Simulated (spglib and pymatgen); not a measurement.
Space group P-43m (No. 215); a = 5.4654 Å, b = 5.4654 Å, c = 5.4654 Å, α = 90.00°, β = 90.00°, γ = 90.00°

```
atom  site  symmetry       x       y       z
----  ----  --------  ------  ------  ------
Si      4e       .3m  0.2526  0.2526  0.2526
Si      3c     -42.m  0.0000  0.5000  0.5000
Ge      1a      -43m  0.0000  0.0000  0.0000
```

### Question
List all atoms of the conventional cell.

### Answer
8 atoms, in fractional coordinates:

```csv
atom,x,y,z
Si,0.2526,0.2526,0.2526
Si,0.2526,0.7474,0.7474
Si,0.7474,0.2526,0.7474
Si,0.7474,0.7474,0.2526
Si,0.0000,0.5000,0.5000
Si,0.5000,0.0000,0.5000
Si,0.5000,0.5000,0.0000
Ge,0.0000,0.0000,0.0000
```

Structure: Materials Project mp-1094056, relaxed with DFT. (spglib and pymatgen; tolerance 0.01 Å.)
